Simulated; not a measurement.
# Direct or indirect: CdS (F-43m)

```
Cd S
1.0
     0.00000    2.91650    2.91650
     2.91650    0.00000    2.91650
     2.91650    2.91650    0.00000
Cd S
1 1
Direct
  0.00000 0.00000 0.00000
  0.75000 0.75000 0.75000
```

Method: PBE, independent particles, without spin-orbit coupling, line width 0.1 eV (Gaussian). The band structure gives a fundamental gap of 1.15 eV. The spectrum of vertical transitions near the edge:

```csv
E (eV),"Im ε, E ∥ xyz"
0.66,0.00
0.78,0.00
0.90,0.00
1.02,0.02
1.14,0.26
1.26,0.76
1.38,1.07
1.50,1.23
1.62,1.35
1.74,1.43
1.86,1.50
1.98,1.56
2.10,1.62
2.22,1.68
2.34,1.74
2.46,1.80
```

Task: Is the gap direct or indirect, and about where do vertical transitions set in?

Result: Direct: the band path has its least direct gap at the fundamental one, 1.15 eV, and the curves rise from there. Lines are broadened by 0.1 eV, which spreads the edge.

Run times and hardware (PBE, CdS, 2 atoms, k-mesh 7×7×7, cutoff 420 eV), all on 4 threads of AMD EPYC (Zen 3), shared host:

| run | dense mesh | wall time |
| --- | --- | --- |
| SCF and bands | – | 2.8 s |
| SCF and optical response | 8×8×8 | 18 s |

[Logs are printed without paths, hosts, clocks, repeated set-up lines and the standing remarks that a program may print on its own settings, such as how far it seeks lower states.]
